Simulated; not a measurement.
# Sc2NF2 monolayer: phonons and vibrational spectra, part 3 of 3

Wanted: phonon frequencies of Sc2NF2 monolayer and what follows from them.

DFT PBE, scalar-relativistic, plane waves, PAW; PAW set soft_1.

So far. Step 3 (Relaxing to small forces for the phonons): The largest force component left is 0.44 meV/Å, within the tolerances set. Step 4 (Zone-centre response): Before it was imposed, the acoustic sum rule was missed by 4.1e-5 eV/Å². Small misses are needed for a sound result but don't prove that mesh and cutoff are converged. The lowest optical mode is real, 168 cm⁻¹.

## 5. Phonons on a q mesh

Stability and thermal properties need the whole zone. Linear response on a 6×6×1 q mesh gives force constants as far as a supercell of that size would.

Input file input.yaml:

```yaml
crystal:
  lattice:
    - [3.1965550673, 0.0, 0.0]
    - [-1.5982775336, 2.7682978929, 0.0]
    - [0.0, 0.0, 33.2]
  atoms:
    - { symbol: "N", position: [0.0, 0.0, 0.3012048193] }
    - { symbol: Sc, position: [0.3333333333, 0.6666666667, 0.3380581579] }
    - { symbol: Sc, position: [0.6666666667, 0.3333333333, 0.2643514806] }
    - { symbol: F, position: [0.6666666667, 0.3333333333, 0.3739954509] }
    - { symbol: F, position: [0.3333333333, 0.6666666667, 0.2284141877] }
  periodic: [true, true, false]
kpoints:
  mp_grid: { grid: [12, 12, 1] }
hamiltonian:
  xc: pbe
  pseudopotentials: { kind: paw, paw: { folder: soft_1 } }
scf:
  occupations: { method: methfessel_paxton, width: 0.2 }
output:
  eigenvalues: true
phonons:
  method: dfpt
  qmesh: [6, 6, 1]
  temperatures: { t_max: 1000, t_step: 50 }
  qpath:
    path:
      - [0.0, 0.0, 0.0]
      - [0.5, 0.0, 0.0]
      - [0.33333333, 0.33333333, 0.0]
      - [0.0, 0.0, 0.0]
    npoints: 10
```

On the command line:

```
> dft run input.yaml --threads 4 --pin off --max-ram 16384MiB --backend cpu --events-out ev --progress --plain --runs-dir out
```

Numbers of over 12 decimals in the logs are rounded to 6 here.

Output:

```text
[...]
Crystal: 5 atoms, lattice volume = 293.787 Å³
Basis set: ecut = 420 eV, 5811 PW (Γ), exchange–correlation on 48×48×450 points (8 copies of the dense FFT grid, shifted against one another)
Bands: 26, of which v1, the nominal top of the filled ones, is band 21 counted from 1 (20 counted from 0)
Symmetry: 12 space group operations
k-points: 19 of 144 (irreducible under 6 space group operations, time reversal used)
[...]
SCF iter   1: F=—  HF=-6285.658937 eV  |F-HF|=—  |Δ(HF+E_count)|=         —  Δρ=6.39e-2  dr2=1.68e1  ethr=3.10e-3  ⟨swp⟩=10.5  Hψ=3275  notcnv=0
[...]
SCF iter  13: F=-6281.185790 eV  HF=-6281.185790 eV  |F-HF|=3.64e-11  |Δ(HF+E_count)|=  1.86e-10  S|Δr|=    0.00e0  Δρ=4.22e-8  dr2=5.12e-12  ethr=1.00e-12  ⟨swp⟩=18.4  Hψ=5090  notcnv=0
SCF 1 converged in 13 iterations: F = -6281.185790 eV  dr2 = 5.12e-12
[...]
phonons: the bands overlap, so this run is a metal and interpolates without the dipole-dipole term. If the crystal is really an insulator or semiconductor, its LO-TO splitting is missing
NSCF: frozen V_eff on 19 k-points
[...]
DFPT response loops at q = (0, 0, 0) (fractional): preconditioner auto → none (partly filled bands, converged f_vac=0.777); β = 0.50; Broyden in place of MSR1
[...]
SCF converged after 13 iterations
[...]
Free energy (F): -6281.185790 eV
[...]
Internal energy: -6281.188251 eV  (E = F + TS)
E sigma→0 (E₀):  -6281.186405 eV
Entropy (-TS):   0.002461 eV (0.492 meV/atom)
Fermi energy:    -3.802665 eV
[...]
--- Band table (eV; the first three rows and the last of 19) ---
  k-point 0: bands = [... 17 lower, -8.2964, -7.3767, -7.3767, -2.9231, -2.9231, -2.7425, -1.7119 (-1.7119°), -1.6437, ... 1 higher]
  k-point 1: bands = [... 17 lower, -8.2522, -7.5683, -7.4162, -3.0917, -2.8117, -2.7066, -1.6275, -1.5942, ... 1 higher]
  k-point 2: bands = [... 17 lower, -8.1758, -7.9975, -7.5088, -3.5069, -2.5475, -2.5035, -1.6494, -1.5110, ... 1 higher]
  k-point 18: bands = [... 17 lower, -8.7166, -8.7166, -8.1137, -2.6702, -2.3094, -2.3094, -1.2799, -0.9766, ... 1 higher]
  ° read free of the cell's end (the report's vacuum.weakly_bound_levels)
--- Phonons (Γ-DFPT): 10 representative perturbations + reference (Σ response iterations 49) ---
  ASR residual: 7.464e-5 → 0.000e0 eV/Å²; symmetrization residual: 2.983e-6 eV/Å²
[...]
ASR residual per site (eV/Å²): 7.46e-5 1.29e-5 1.45e-5 4.36e-5 3.83e-5
[...]
--- Phonons (arbitrary-q DFPT): 7 irreducible q on the 6×6×1 mesh ---
  q = [0.0000, 0.0000, 0.0000] (star 1, of the zone-centre solve; hermiticity 2.74e-7, symmetrization 4.41e-11, taken by the last average 1.37e-7): -0.00 -0.00 0.00 167.91 167.91 262.88 274.43 274.43 276.46 276.46 424.07 487.39 504.38 504.38 547.11
  q = [0.0000, 0.1667, 0.0000] (star 6, 15 solved perturbations on 78 of 144 k-point pairs; hermiticity 3.03e-7, symmetrization 1.06e-10, taken by the last average 6.68e-7): 56.81 95.54 147.90 179.64 204.16 241.20 272.18 276.47 283.58 292.49 403.67 414.71 498.35 499.22 525.72
[...]
q = [0.1667, 0.1667, 0.0000] (star 6, 10 solved perturbations in 1110 linear systems a pass and spin channel, the states on 144 of 144 k-point pairs; hermiticity 6.29e-7, symmetrization 2.02e-10, taken by the last average 1.07e-6): 124.72 157.60 197.60 205.88 237.32 240.79 270.48 275.14 289.42 294.86 379.97 391.18 481.72 488.81 508.68
[...]
sum rule: each row above includes the acoustic sum rule's correction from the zone centre's row sums; it moved no ω² by more than (1.20 cm⁻¹)²
  mesh force constants: q→R imaginary residual 9.39e-19; ASR residual 7.464e-5 → 0.000e0 eV/Å²; symmetrization residual 5.329e-15 eV/Å²
  interpolated dispersion: 31 rows × 15 modes
  density of states and harmonic sums: on the 24×24×1 q-mesh, interpolated from the force constants of a 6×6×1 supercell (no non-analytic term)
  largest difference from the sums on the solved wave vectors: F 2.42e-2 eV, S 3.09e-5 and C_V 6.73e-6 eV/K
  zero-point energy: 0.285990 eV/cell   skipped modes (ω ≤ 0): 3   left out of the sums: 3.47e-4 of the cell's modes: C_V's classical limit lies that fraction below 3 k_B per atom; for a crystal, a wire or a layer, F and S can be off by more, and a phonons.interpolated_qmesh denser along its periods is the remedy for the sampling
```

Wall time 28 min (4 threads of Arm Neoverse V1, shared host); peak memory 2.7 GiB.

This step gave:

* sum-rule residual before enforcement: 7.46e-5 eV/Å²
* lowest frequency on the path: 0 cm⁻¹
* highest frequency on the path or at a solved wavevector: 547.1 cm⁻¹
* mean frequency: 307.6 cm⁻¹
* lowest mode on the q mesh (acoustic modes at Γ apart): 56.81 cm⁻¹
* zero-point energy per atom: 57.2 meV
* heat capacity at 300 K: 20.59 J/(mol atoms K)
* vibrational entropy at 300 K: 19.70 J/(mol atoms K)
* edges of the widest gap between branches, on path and mesh: 328.5, 355.7 cm⁻¹

Frequencies (cm⁻¹) solved at each irreducible wavevector; negative means imaginary. Frequencies by wavevector, by row:

| q in reciprocal lattice units | star | mode 1 | mode 2 | mode 3 | mode 4 | mode 13 | mode 14 | mode 15 |
| --- | --- | --- | --- | --- | --- | --- | --- | --- |
| 0 0 0 | 1 | 0 | 0 | 0 | 167.9 | 504.4 | 504.4 | 547.1 |
| 0 0.1667 0 | 6 | 56.8 | 95.5 | 147.9 | 179.6 | 498.4 | 499.2 | 525.7 |
| 0 0.3333 0 | 6 | 150.3 | 168.8 | 203.9 | 206.6 | 477.1 | 486.8 | 507.9 |
| 0 -0.5 0 | 3 | 205.4 | 216.7 | 217.2 | 218 | 486.2 | 494.6 | 522.9 |
| 0.1667 0.1667 0 | 6 | 124.7 | 157.6 | 197.6 | 205.9 | 481.7 | 488.8 | 508.7 |
| 0.1667 0.3333 0 | 12 | 197.5 | 209.8 | 223.1 | 233.8 | 480.4 | 490.9 | 510.7 |
| 0.3333 0.3333 0 | 2 | 230.1 | 230.1 | 248.3 | 248.3 | 484.8 | 504.2 | 504.2 |

Interpolated from a 6×6×1 q mesh. Phonon branches along the path, in cm⁻¹:

| point | branch 1 | branch 2 | branch 3 | branch 4 | branch 12 | branch 13 | branch 14 | branch 15 |
| --- | --- | --- | --- | --- | --- | --- | --- | --- |
| Γ | 0 | 0 | 0 | 168 | 487 | 504 | 504 | 547 |
| halfway | 104 | 137 | 191 | 192 | 397 | 480 | 492 | 515 |
| M | 205 | 217 | 217 | 218 | 395 | 486 | 495 | 523 |
| halfway | 220 | 220 | 223 | 232 | 380 | 485 | 486 | 521 |
| K | 230 | 230 | 248 | 248 | 357 | 485 | 504 | 504 |
| halfway | 125 | 158 | 198 | 206 | 391 | 482 | 489 | 509 |
| Γ | 0 | 0 | 0 | 168 | 487 | 504 | 504 | 547 |

The phonon density of states has structure finer than the step of the table below, so its rows give means over 20 cm⁻¹, whole bins alone (the curve runs from 2.5 to 548 cm⁻¹). Peaks (cm⁻¹: height): 222.5: 0.0693, 252.5: 0.108, 272.5: 0.158, 292.5: 0.131, 392.5: 0.0655, 487.5: 0.123, 507.5: 0.0623.

Tetrahedra on a 24×24×1 mesh, mean over bins of 5 cm-1. Interpolated from a 6×6×1 q mesh. The phonon density of states by wavenumber; means over each step:

| wavenumber (cm⁻¹) | phonon density of states (1/cm⁻¹/cell) |
| --- | --- |
| 20 | 0.00223 |
| 40 | 0.00318 |
| 60 | 0.00412 |
| 80 | 0.00516 |
| 100 | 0.00633 |
| 120 | 0.00783 |
| 140 | 0.00988 |
| 160 | 0.0142 |
| 180 | 0.0292 |
| 200 | 0.0483 |
| 220 | 0.0615 |
| 240 | 0.0569 |
| 260 | 0.0751 |
| 280 | 0.131 |
| 300 | 0.0409 |
| 320 | 0.00361 |
| 340 | 8.7e-5 |
| 360 | 0.0272 |
| 380 | 0.0368 |
| 400 | 0.0273 |
| 420 | 0.00526 |
| 440 | 0.00157 |
| 460 | 0.00122 |
| 480 | 0.0609 |
| 500 | 0.0578 |
| 520 | 0.0284 |

The partial phonon density of states has structure finer than the step of the table below, so its rows give means over 20 cm⁻¹, whole bins alone (the curve runs from -10 to 574 cm⁻¹). Peaks (cm⁻¹: height): F 254.2: 0.0575, 272.6: 0.0839, 393.7: 0.0224; N 485.4: 0.0921; Sc 217.5: 0.0370, 254.2: 0.0283, 276.3: 0.0612, 393.7: 0.0233.

Phonopy on the run's constants, 21x21x1 mesh, Gaussian sigma 4.2 cm-1. Interpolated from a 6×6×1 q mesh. Table of partial phonon density of states by wavenumber; means over each step; values in 1/cm⁻¹/cell:

| wavenumber (cm⁻¹) | F | N | Sc |
| --- | --- | --- | --- |
| 0 | 2.4e-4 | 8.6e-5 | 5.5e-4 |
| 20 | 5.8e-4 | 2.0e-4 | 0.00131 |
| 40 | 9.3e-4 | 3.2e-4 | 0.00207 |
| 60 | 0.00105 | 3.4e-4 | 0.00230 |
| 80 | 0.00159 | 5.1e-4 | 0.00354 |
| 100 | 0.00170 | 5.0e-4 | 0.00376 |
| 120 | 0.00239 | 6.4e-4 | 0.00530 |
| 140 | 0.00277 | 6.3e-4 | 0.00609 |
| 160 | 0.00444 | 6.9e-4 | 0.00893 |
| 180 | 0.0107 | 7.1e-4 | 0.0180 |
| 200 | 0.0181 | 6.1e-4 | 0.0295 |
| 220 | 0.0266 | 5.6e-4 | 0.0337 |
| 240 | 0.0368 | 4.8e-4 | 0.0201 |
| 260 | 0.0506 | 7.2e-4 | 0.0262 |
| 280 | 0.0700 | 0.00127 | 0.0560 |
| 300 | 0.0178 | 2.4e-4 | 0.0239 |
| 320 | 5.0e-4 | 2.4e-6 | 0.00315 |
| 340 | 2.3e-4 | 1.5e-6 | 3.6e-4 |
| 360 | 0.0146 | 3.1e-4 | 0.0118 |
| 380 | 0.0184 | 0.00140 | 0.0169 |
| 400 | 0.0137 | 0.00138 | 0.0120 |
| 420 | 0.00303 | 7.8e-4 | 0.00143 |
| 440 | 6.9e-4 | 2.3e-4 | 7.3e-4 |
| 460 | 5.0e-4 | 6.8e-4 | 6.5e-4 |
| 480 | 7.6e-4 | 0.0551 | 0.00372 |
| 500 | 6.2e-4 | 0.0533 | 0.00476 |
| 520 | 4.1e-4 | 0.0254 | 0.00232 |
| 540 | 1.4e-4 | 0.00288 | 7.4e-4 |
| 560 | 6.9e-6 | 9.6e-5 | 3.0e-5 |

Harmonic thermodynamic functions per atom, from the density of states. Interpolated from a 6×6×1 q mesh. Thermodynamic functions, by row:

| T (K) | F_vib (meV/atom) | S (J/mol-atom/K) | C_V (J/mol-atom/K) |
| --- | --- | --- | --- |
| 0 | 57.2 | 0 | 0 |
| 100 | 56.09 | 3.53 | 7.684 |
| 200 | 48.05 | 12.06 | 16.78 |
| 300 | 31.45 | 19.7 | 20.59 |
| 400 | 7.72 | 25.89 | 22.3 |
| 500 | -21.82 | 30.97 | 23.19 |
| 600 | -56.19 | 35.24 | 23.7 |
| 700 | -94.67 | 38.92 | 24.02 |
| 800 | -136.7 | 42.15 | 24.23 |
| 900 | -181.9 | 45.01 | 24.37 |
| 1000 | -229.9 | 47.58 | 24.48 |

Symmetry leaves 7 wavevectors to solve. The lowest mode among them, the acoustic zeros apart, lies at q = (0, 0.167, 0) and is real, 56.8 cm⁻¹.

## 6. Isotope substitution

An isotope changes the mass and not the force constants, so no new electronic calculation is needed; the shifts show which modes move this element.

The same force constants with the mass of N changed from 14.007 to 15.000 u (phonopy, no LO-TO term). Both lists are sorted by frequency; levels can cross, so a row need not hold one and the same mode. Modes under 3 cm⁻¹ are left out. Isotope shifts, by row, the first 40 of 57 rows:

| q | rank | natural mass (cm⁻¹) | changed mass (cm⁻¹) |
| --- | --- | --- | --- |
| 0 0 0 | 4 | 167.9 | 167.9 |
| 0 0 0 | 5 | 167.9 | 167.9 |
| 0 0 0 | 6 | 262.9 | 262.9 |
| 0 0 0 | 7 | 274.4 | 274.2 |
| 0 0 0 | 8 | 274.4 | 274.2 |
| 0 0 0 | 9 | 276.5 | 276.5 |
| 0 0 0 | 10 | 276.5 | 276.5 |
| 0 0 0 | 11 | 424.1 | 420.9 |
| 0 0 0 | 12 | 487.4 | 487.4 |
| 0 0 0 | 13 | 504.4 | 489.6 |
| 0 0 0 | 14 | 504.4 | 489.6 |
| 0 0 0 | 15 | 547.1 | 534.5 |
| 0 0.1667 0 | 1 | 56.81 | 56.62 |
| 0 0.1667 0 | 2 | 95.54 | 95.26 |
| 0 0.1667 0 | 3 | 147.9 | 147.6 |
| 0 0.1667 0 | 4 | 179.6 | 179.6 |
| 0 0.1667 0 | 5 | 204.2 | 204.2 |
| 0 0.1667 0 | 6 | 241.2 | 241.1 |
| 0 0.1667 0 | 7 | 272.2 | 272 |
| 0 0.1667 0 | 8 | 276.5 | 276.4 |
| 0 0.1667 0 | 9 | 283.6 | 283.5 |
| 0 0.1667 0 | 10 | 292.5 | 292.5 |
| 0 0.1667 0 | 11 | 403.7 | 402.2 |
| 0 0.1667 0 | 12 | 414.7 | 412.3 |
| 0 0.1667 0 | 13 | 498.4 | 483.4 |
| 0 0.1667 0 | 14 | 499.2 | 486.6 |
| 0 0.1667 0 | 15 | 525.7 | 511.6 |
| 0 0.3333 0 | 1 | 150.3 | 149.9 |
| 0 0.3333 0 | 2 | 168.8 | 168.6 |
| 0 0.3333 0 | 3 | 203.8 | 203.8 |
| 0 0.3333 0 | 4 | 206.6 | 206.6 |
| 0 0.3333 0 | 5 | 247.5 | 247.4 |
| 0 0.3333 0 | 6 | 250.7 | 250.6 |
| 0 0.3333 0 | 7 | 268 | 268 |
| 0 0.3333 0 | 8 | 272.5 | 272.3 |
| 0 0.3333 0 | 9 | 281.1 | 280.6 |
| 0 0.3333 0 | 10 | 290.1 | 290.1 |
| 0 0.3333 0 | 11 | 375.5 | 374.9 |
| 0 0.3333 0 | 12 | 394.7 | 394.6 |
| 0 0.3333 0 | 13 | 477.1 | 462.4 |

A mode of this element alone would shift by -3.37 %. The highest zone-centre frequency without the field goes from 547.1 to 534.5 cm⁻¹ (-2.3 %). The product of the frequency ratios over all optical modes at Γ is 0.912; the product rule, (m/m′)^(3k/2) (M′/M)^(3/2) with k = 1 such atoms and M the mass of the cell, gives 0.912.

## 7. Outcome

- space group after relaxation (within 0.01 Å): P-3m1
- area per atom: 1.77 Å²
- electronic character: no gap on this mesh
- highest optical mode at the zone centre (no LO-TO term): 547 cm⁻¹
- lowest optical zone-centre mode: 168 cm⁻¹
- lowest mode on the q mesh (acoustic modes at Γ apart): 56.8 cm⁻¹
- highest frequency on the path or at a solved wavevector: 547 cm⁻¹
- zero-point energy per atom: 57.2 meV
- heat capacity at 300 K: 20.6 J/(mol atoms K)
- vibrational entropy at 300 K: 19.7 J/(mol atoms K)
- imaginary modes on the 6×6×1 q mesh: none

**Reading.** The structure is a minimum as far as tested: no mode is imaginary at the 7 irreducible wavevectors of the 6×6×1 mesh, and the softest away from the acoustic zeros lies at 57 cm⁻¹. The optical modes at Γ span 168 to 547 cm⁻¹. The highest mode in this list at Γ, 547.1 cm⁻¹, is mostly motion of N (70 % of the kinetic energy). On the path and the mesh, the widest gap between branches runs from 328 to 356 cm⁻¹. With no gap, or one that is small against the smearing, the frequencies hang on the k mesh and the smearing, most of all near Kohn anomalies. The phonon runs are without spin polarisation, although the cell has an odd electron count. In a sheet or slab the interpolated bending branch near Γ is rough, since the rotational sum rule isn't imposed. The starting cell was built on a prototype and not taken from a measurement. These are harmonic frequencies at zero temperature: anharmonic shifts, linewidths and thermal expansion are left out.

[Logs are printed without paths, hosts, clocks, repeated set-up lines and the standing remarks that a program may print on its own settings, such as how far it seeks lower states.]

[Hosts, paths, dates, database ids (printed as entryN), source tags and the programs' standing remarks are cut or masked in the printed files.]
